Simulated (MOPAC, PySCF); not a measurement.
H$_{12}$F$_{2}$Ge$_{6}$, SMILES `[F][GeH2][GeH2][GeH2][GeH2][GeH2][GeH2][F]`, neutral singlet in the gas phase. 

Cartesian coordinates (Å):
SMILES: [F][GeH2][GeH2][GeH2][GeH2][GeH2][GeH2][F]
```xyz
20

F     -6.0160    -0.8554    -0.2133
Ge    -4.5710     0.1491    -0.4053
Ge    -2.6831    -1.0173     0.6079
Ge    -0.6166     0.2449     0.2704
Ge     1.3031    -0.8511     1.3099
Ge     3.3626     0.4014     0.9000
Ge     5.2636    -0.6499     2.0094
F      6.7056     0.3209     1.6740
H     -4.3921     0.3543    -1.9354
H     -4.8889     1.4975     0.2994
H     -2.9368    -1.1987     2.1285
H     -2.5360    -2.4222    -0.0355
H     -0.3533     0.4018    -1.2536
H     -0.7745     1.6704     0.8700
H      1.0602    -0.9691     2.8407
H      1.4473    -2.2907     0.7418
H      3.1932     1.8507     1.4298
H      3.6246     0.4675    -0.6287
H      5.1137    -0.6743     3.5562
H      5.5671    -2.0721     1.4608
```
Charge 0, multiplicity 1.

All levels are single points at this geometry (PBE-D3(BJ)/def2-SVP); Pople sets use spherical d functions. Orbital energies aren't observables, and empty levels follow the basis.

HF/6-31G* in PySCF gives HOMO (eV) = -9.56.

**Question.** Estimate the HOMO (eV) from each of these levels: PBE-D3(BJ)/def2-TZVP in PySCF; PBE0-D3(BJ)/def2-TZVP in PySCF; B3LYP/3-21G in PySCF; B3LYP/6-31G* in PySCF; BP86/6-31G* in PySCF; M06-2X/6-31G* in PySCF; PBE/6-31G* in PySCF; HF/3-21G in PySCF; HF/STO-3G in PySCF; PM3 in MOPAC; PM6 in MOPAC; PM7 in MOPAC.

**Answer.** 
```
level                           HOMO (eV)
------------------------------  ---------
PBE-D3(BJ)/def2-TZVP in PySCF       -6.55
PBE0-D3(BJ)/def2-TZVP in PySCF      -7.54
B3LYP/3-21G in PySCF                -7.10
B3LYP/6-31G* in PySCF               -7.11
BP86/6-31G* in PySCF                -6.42
M06-2X/6-31G* in PySCF              -8.27
PBE/6-31G* in PySCF                 -6.32
HF/3-21G in PySCF                   -9.54
HF/STO-3G in PySCF                  -7.18
PM3 in MOPAC                       -10.52
PM6 in MOPAC                        -9.59
PM7 in MOPAC                       -10.07
```
